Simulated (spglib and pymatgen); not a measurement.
Space group I4₁/amd, origin choice 1 (No. 141); a = b = 7.028 Å, c = 6.287 Å, α = β = γ = 90.00°

```csv
atom,site,symmetry,x,y,z
Ho,4b,-4m2,0.0000,0.0000,0.5000
As,4a,-4m2,0.0000,0.0000,0.0000
O,16h,.m.,0.1824,0.0000,0.1762
```

Question: Generate every atomic position in the conventional cell.

Answer: 24 atoms, in fractional coordinates:

```
atom       x       y       z
----  ------  ------  ------
Ho    0.0000  0.0000  0.5000
Ho    0.0000  0.5000  0.7500
Ho    0.5000  0.0000  0.2500
Ho    0.5000  0.5000  0.0000
As    0.0000  0.0000  0.0000
As    0.0000  0.5000  0.2500
As    0.5000  0.0000  0.7500
As    0.5000  0.5000  0.5000
O     0.0000  0.1824  0.8238
O     0.0000  0.3176  0.4262
O     0.0000  0.6824  0.4262
O     0.0000  0.8176  0.8238
O     0.1824  0.0000  0.1762
O     0.1824  0.5000  0.0738
O     0.3176  0.0000  0.5738
O     0.3176  0.5000  0.6762
O     0.5000  0.1824  0.9262
O     0.5000  0.3176  0.3238
O     0.5000  0.6824  0.3238
O     0.5000  0.8176  0.9262
O     0.6824  0.0000  0.5738
O     0.6824  0.5000  0.6762
O     0.8176  0.0000  0.1762
O     0.8176  0.5000  0.0738
```

Coordinates from mp-12944 of the Materials Project (computed, not measured). Worked out with spglib and pymatgen to 0.01 Å.
